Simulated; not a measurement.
Species: C$_{2}$H$_{2}$Cl$_{2}$, charge 0, singlet. C2H2Cl2 (SMILES C=C(Cl)Cl).
B3LYP-D3(BJ)/def2-TZVP minimum from the program:
```xyz
6

C     -1.7321    -0.0381     0.2072
C     -0.4194    -0.0092     0.0502
Cl     0.5580    -1.4386     0.0439
Cl     0.4690     1.4611    -0.1668
H     -2.3035     0.8781     0.2047
H     -2.2465    -0.9781     0.3396
```

Total energies in cc-pV(D+d)Z, 24 correlated electrons, 12 frozen orbitals. Open shells are spin-unrestricted; no spin-orbit coupling. Correlated methods leave the cores frozen. No relativity. The restricted determinant of C2H2Cl2 (C=C(Cl)Cl, singlet) is unstable towards broken spin symmetry in at least one set run.

```json
[
 {"method": "HF", "program": "unnamed code", "energy (Eh)": "-995.88004", "minus CCSDT(Q) (mEh)": "606.47"},
 {"method": "MP2", "program": "unnamed code", "energy (Eh)": "-996.42419", "minus CCSDT(Q) (mEh)": "62.32"},
 {"method": "CCSD", "program": "unnamed code", "energy (Eh)": "-996.46463", "minus CCSDT(Q) (mEh)": "21.89"},
 {"method": "CCSD(T)", "program": "unnamed code", "energy (Eh)": "-996.48412", "minus CCSDT(Q) (mEh)": "2.40"},
 {"method": "CCSDT(Q)", "program": "unnamed code", "energy (Eh)": "-996.48651", "minus CCSDT(Q) (mEh)": "0.00"}
]
```

Rough core times of the program's runs on a shared machine: CCSD(T) under 20 s, CCSDT(Q) 7 min.
